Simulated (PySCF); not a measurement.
Gas-phase reaction: 3 I2 + 3 BF = 2 BI3 + BF3

Energies from PySCF, thermal terms from the rigid-rotor harmonic-oscillator model, ideal gas at 1 bar. † marks an energy on the PBE0/def2-TZVP geometry and frequencies. MP2 and CCSD(T) freeze the core. All species are closed-shell singlets. I: scalar-relativistic def2 core potential, no spin-orbit coupling. MP2 isn't extrapolated to the basis-set limit. CCSD(T) isn't extrapolated to the basis-set limit.

BLYP/def2-TZVP† gives ΔH°(298 K) = -881 kJ.

What do CCSD(T)/def2-TZVPP†, MP2/def2-SVP†, PBE/def2-TZVP† give?

CCSD(T)/def2-TZVPP†: -996 kJ; MP2/def2-SVP†: -1127 kJ; PBE/def2-TZVP†: -1012 kJ. For scale, ΔH°(298 K) is -881 kJ at this level, -957 kJ at ωB97M-V/def2-TZVP†, and runs from -1161 to -843 kJ over the 18 levels computed.
